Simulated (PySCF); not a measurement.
H₄Si₂. Atoms are numbered in the order given.

```xyz
6

Si    -1.0746    -0.0597     0.0000
Si     1.0746     0.0597     0.0000
H     -1.8298     0.2454    -1.2330
H     -1.8298     0.2454     1.2330
H      1.8298    -0.2454     1.2330
H      1.8298    -0.2454    -1.2330
```
Charge 0, spin multiplicity 1.

Geometry: TPSSh-D3(BJ)/def2-TZVP.

Level of theory: PySCF with HF/def2-TZVPD.

Gas-phase values at a fixed geometry.

| Property | Value |
|---|---|
| total energy | -580.13298 hartree |
| point group | C2h |
| highest occupied level | -7.63 eV |
| lowest empty level | 0.75 eV |
| orbital gap | 8.38 eV |
| dipole moment | 0.000 e·Å |
| quadrupole, principal values (traceless, Buckingham form, about the centre of nuclear charge) | -3.63, -0.24, 3.87 D·Å |
| mean static polarisability | 76.3 bohr³ (11.31 Å³) |
| polarisability, principal values | 57.9, 64.5, 106.5 bohr³ |
